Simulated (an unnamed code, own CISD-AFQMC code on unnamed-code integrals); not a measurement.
CH2S, SMILES `C=S` (excited triplet) (charge 0, multiplicity 3). This triplet is an excited state, 1.87 eV above the relaxed singlet at the level composite: frozen-core CCSD(T) with HF/cc-pV5Z and the correlation energy extrapolated as X^-3 from cc-pVQZ and cc-pV5Z, plus CCSDT(Q) minus CCSD(T) in cc-pVTZ // B3LYP-D3(BJ)/def2-TZVP (unnamed code).

Cartesian coordinates (Å):
```xyz
4

C     -0.1477     0.0113     0.1948
S      1.5129    -0.1334     0.4241
H     -0.5805     0.9808    -0.0156
H     -0.7616    -0.8772     0.1230
```
Charge 0, spin multiplicity 3.

Frozen-core energies in cc-pVTZ from the unnamed code at a geometry from B3LYP-D3(BJ)/def2-TZVP; the HF reference has <S^2> = 2.03 and the T1 diagnostic is 0.024.

| level | energy (Ha) |
|---|---|
| HF | -436.52530 |
| MP2 | -436.81889 |
| CCSD | -436.85335 |

Question: Estimate the energies of CCSD(T), CCSDT, phaseless AFQMC, CISD trial (own CISD-AFQMC code on the unnamed code integrals; ±0.27 mHa) and CCSDT(Q), and give each level's difference from CCSDT(Q).

Answer: 
| level | energy (Ha) | difference from CCSDT(Q) (mHa) |
|---|---|---|
| MP2 | -436.81889 | 50.10 |
| CCSD | -436.85335 | 15.63 |
| CCSD(T) | -436.86709 | 1.89 |
| CCSDT | -436.86833 | 0.66 |
| phaseless AFQMC, CISD trial (own CISD-AFQMC code on the unnamed code integrals; ±0.27 mHa) | -436.86845 | 0.53 |
| CCSDT(Q) | -436.86899 | 0.00 |
